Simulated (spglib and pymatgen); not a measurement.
Space group R-3c, hexagonal axes (No. 167); a = b = 5.551 Å, c = 13.252 Å, α = β = 90.00°, γ = 120.00°

| atom | site | symmetry | x | y | z |
|---|---|---|---|---|---|
| La | 6a | 32 | 0.0000 | 0.0000 | 0.2500 |
| Cr | 6b | -3. | 0.0000 | 0.0000 | 0.0000 |
| O | 18e | .2 | 0.5662 | 0.5662 | 0.2500 |

Q: Describe the stacking of atomic layers parallel to (110) and the surface mesh of an ideal cut.

A: Surface mesh 5.457 Å × 7.784 Å, angle 91.4°, area 42.47 Å². The stacking repeats (up to a lateral shift) every 2.775 Å. Layers (atoms within 0.1 Å grouped), per mesh:

| layer | height (Å) | atoms | formal charge | gap to next (Å) |
|---|---|---|---|---|
| 1 | 0.00 | O | -2 | 0.37 |
| 2 | 0.37 | Cr2 La2 | +12 | 0.37 |
| 3 | 0.74 | O | -2 | 0.84 |
| 4 | 1.57 | O2 | -4 | 0.37 |
| 5 | 1.94 | O2 | -4 | 0.84 |

With formal charges La +3, Cr +3, O -2: the layers are charged, but a repeat unit that starts at layer 5 has no dipole, Tasker type II (non-polar for that cut).

Structure: Materials Project mp-19357, relaxed with DFT. (spglib and pymatgen; tolerance 0.01 Å.)
